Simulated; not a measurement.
Input and output of a self-consistent single point for TePt (P1, 8 atoms in the cell) (unnamed code).

Method: PBEsol-D3BJ, default PAW files made with PBE (plane waves; the unnamed code).

```
CELL_PARAMETERS angstrom
      5.25990     0.00000     0.00000
      0.00000     5.25990     0.00000
      0.00000     0.00000     5.25990
ATOMIC_POSITIONS crystal
  Pt 0.13560 0.14335 0.13501
  Pt 0.63917 0.35828 0.86425
  Pt 0.86077 0.63665 0.36293
  Pt 0.36117 0.86163 0.63584
  Te 0.84547 0.84657 0.84582
  Te 0.33764 0.65921 0.15856
  Te 0.16189 0.34351 0.65471
  Te 0.65829 0.15079 0.34289
```

Reference input (self-consistent single point, DFT, PBE, plane waves, default PAW files): basis.ecutwfc = 420 eV; kpoints.mp_grid.grid = 4 4 4; hamiltonian.xc = pbe; hamiltonian.pseudopotentials = {kind: paw} (the program's default PAW files); scf.occupations.method = fermi_dirac; scf.occupations.width = 0.1 eV. This run's input differs from it in these lines:

Input for the unnamed code:
```diff
@@ -20,3 +20,4 @@
 hamiltonian:
-  xc: pbe
+  xc: pbesol
+  dispersion: d3bj
   pseudopotentials: { kind: paw }
```

The program printed (abridged):

```
SCF iter   1: F=—  HF=-77143.695018 eV  |F-HF|=—  |Δ(HF+E_count)|=         —  Δρ=6.87e-3  dr2=5.95e-2  ethr=1.77e-3  ⟨swp⟩=6.0  Hψ=10970  notcnv=0  defer=48
all-band conjugate gradients solve this SCF's bands
preconditioner: auto → Kerker (q_TF=auto, 2.698 Å⁻¹)
SCF iter   2: F=—  HF=-77143.686174 eV  |F-HF|=—  |Δ(HF+E_count)|=   8.84e-3  Δρ=3.58e-3  dr2=1.60e-2  ethr=4.37e-5  ⟨swp⟩=2.0  Hψ=3572  notcnv=0  defer=63
   [... lines left out ...]
SCF iter   4: F=—  HF=-77143.683928 eV  |F-HF|=—  |Δ(HF+E_count)|=   4.23e-5  Δρ=1.19e-4  dr2=3.77e-5  ethr=2.11e-7  ⟨swp⟩=2.0  Hψ=5159  notcnv=0  defer=63
SCF iter   5: F=—  HF=-77143.683874 eV  |F-HF|=—  |Δ(HF+E_count)|=   5.36e-5  Δρ=3.60e-5  dr2=3.05e-6  ethr=2.78e-8  ⟨swp⟩=2.7  Hψ=4058  notcnv=0  defer=63
SCF iter   6: F=—  HF=-77143.683873 eV  |F-HF|=—  |Δ(HF+E_count)|=   9.36e-7  Δρ=1.16e-5  dr2=1.97e-7  ethr=2.24e-9  ⟨swp⟩=2.0  Hψ=3866  notcnv=0  defer=63
SCF iter   7: F=-77143.683873 eV  HF=-77143.683873 eV  |F-HF|=2.60e-9  |Δ(HF+E_count)|=   3.64e-8  Δρ=2.68e-6  dr2=1.01e-8  ethr=7.35e-11  ⟨swp⟩=8.9  Hψ=11807  notcnv=0
SCF 1 converged in 7 iterations: F = -77143.683873 eV  dr2 = 1.01e-8
Free energy (F): -77143.683873 eV
Internal energy: -77143.515206 eV  (E = F + TS)
E sigma→0 (E₀):  -77143.599540 eV
Entropy (-TS):   -0.168667 eV (-21.083 meV/atom)
Fermi energy:    19.931386 eV
--- Forces (eV/Å), atoms counted from 1 ---
  atom   1  Pt     0.84429340     0.87894736     0.74444699
  atom   2  Pt     0.71750850    -0.59769987    -0.67130548
  atom   3  Pt    -0.87304637     0.65784072    -0.66867334
  atom   4  Pt    -0.71518232    -0.85000604     0.83110348
  atom   5  Te    -0.48083890    -0.54860942    -0.46455345
  atom   6  Te    -0.15279100     0.24695236     0.18627981
  atom   7  Te     0.31785005    -0.26811695     0.33878497
  atom   8  Te     0.34220704     0.48069282    -0.29608157
--- Stress (GPa, compression-positive) ---
       13.456683       0.489405       0.091246
        0.489405      13.221187      -0.132853
        0.091246      -0.132853      13.817680
  P = ⅓ Tr σ = 13.4985 GPa (134.985 kbar)
  The stress holds the Pulay correction. Without it, at fixed plane waves, as pw.x and ABINIT print it: P = 13.4386 GPa
```

The run converged in 7 iterations. Against the reference run the pressure goes from 26.74 to 13.50 GPa and the largest force goes from 1.501 to 1.428 eV/Å.

The starting cell was generated: these elements placed on a structure prototype, without a prior relaxation; it need not be a known phase or ordering of this composition. Its atoms were displaced at random. Spin polarisation is off. With a pressure of about 13 GPa the cell is away from its equilibrium volume at this level. Forces in this geometry exceed 1 eV/Å. The unnamed code's pressure includes its estimate of the finite-basis (Pulay) stress.
